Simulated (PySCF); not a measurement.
Gas-phase reaction: 3 GaF + C₂F₆ ⇌ 3 GaF₃ + 2 C

Method: PySCF energies (xtb for GFN2) plus ideal-gas RRHO corrections (1 bar). † marks an energy on the PBE0/def2-TZVP geometry and frequencies; other levels use their own. MP2 freezes the core. Open shells (unrestricted): C (multiplicity 3, electronic degeneracy 9); the rest are closed-shell singlets. GFN2 has no spin-polarisation term. Spin-orbit splitting is ignored; it lowers the true energy and changes the entropy of C. B3LYP is the form with VWN-RPA correlation. Ga: all electrons, no relativistic terms. MP2 isn't extrapolated to the basis-set limit; its ΔH°(298 K) is 729.4 kJ in def2-SVP and 712.0 kJ in def2-TZVPP. The harmonic model lacks anharmonicity and excited electronic states, which grow with temperature; levels with a mode under 35 cm⁻¹ are left out. Internal rotation in C₂F₆ is treated as a harmonic vibration of one conformer, which makes the entropy rough.

ΔH° and ΔS° at 298 K: B3LYP/def2-TZVP† 884 kJ, 179 J/K; GFN2-xTB 1472 kJ, 209 J/K; MP2/def2-SVP† 729 kJ, 179 J/K; PBE/def2-TZVP† 983 kJ, 179 J/K; PBE0/def2-QZVP† 894 kJ, 179 J/K; PBE0/def2-SVP† 1001 kJ, 179 J/K.

With the heat capacities included, give log10 K (1 bar) at 1200, 1400, 1600, 1800, 2000 K from B3LYP/def2-TZVP†, GFN2-xTB, MP2/def2-SVP†, PBE/def2-TZVP†, PBE0/def2-QZVP†, PBE0/def2-SVP†.


| T (K) | B3LYP/def2-TZVP† | GFN2-xTB | MP2/def2-SVP† | PBE/def2-TZVP† | PBE0/def2-QZVP† | PBE0/def2-SVP† |
|---|---|---|---|---|---|---|
| 1200 | -28.3 | -52.2 | -21.6 | -32.6 | -28.7 | -33.4 |
| 1400 | -22.7 | -43.0 | -17.0 | -26.4 | -23.1 | -27.1 |
| 1600 | -18.6 | -36.1 | -13.5 | -21.8 | -18.9 | -22.4 |
| 1800 | -15.3 | -30.7 | -10.8 | -18.2 | -15.6 | -18.7 |
| 2000 | -12.7 | -26.3 | -8.6 | -15.3 | -12.9 | -15.7 |
